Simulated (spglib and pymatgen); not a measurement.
Simulated powder pattern, Co Kα, λ = 1.79026 Å (kinematic, ideal powder, no thermal factors, no anomalous dispersion; the 14 strongest lines at most, above 1 %, up to 2θ = 90°):

| 2θ (°) | I/Imax (%) |
|---|---|
| 18.42 | 100 |
| 23.53 | 30 |
| 27.58 | 52 |
| 29.99 | 83 |
| 32.36 | 44 |
| 34.52 | 32 |
| 35.42 | 23 |
| 38.52 | 26 |
| 40.40 | 41 |
| 41.19 | 22 |
| 41.50 | 20 |
| 47.81 | 45 |
| 49.56 | 23 |
| 66.18 | 21 |

Problem. Pick the candidate that matches the pattern.
(A) TmSeO3F, P2₁/c (No. 14), a = 6.5885 Å, b = 6.9255 Å, c = 7.1619 Å, α = γ = 90.00°, β = 98.32°
(B) TmSeClO3, Pnma (No. 62), a = 7.2528 Å, b = 6.9203 Å, c = 8.7798 Å, α = β = γ = 90.00°
(C) BiSeClO3, P2₁2₁2₁ (No. 19), a = 6.4503 Å, b = 7.9321 Å, c = 8.6478 Å, α = β = γ = 90.00°
(D) HoSeClO3, Pnma (No. 62), a = 7.2797 Å, b = 6.9893 Å, c = 8.8556 Å, α = β = γ = 90.00°

Solution. B, TmSeClO3, Pnma (No. 62), a = 7.2528 Å, b = 6.9203 Å, c = 8.7798 Å, α = β = γ = 90.00°

Other candidates: HoSeClO3, DFT-relaxed, Materials Project mp-23587; BiSeClO3, DFT-relaxed, Materials Project mp-556378; TmSeO3F, DFT-relaxed, Materials Project mp-557457.

Structure: Materials Project mp-558516, relaxed with DFT. Worked out with spglib and pymatgen to 0.01 Å.
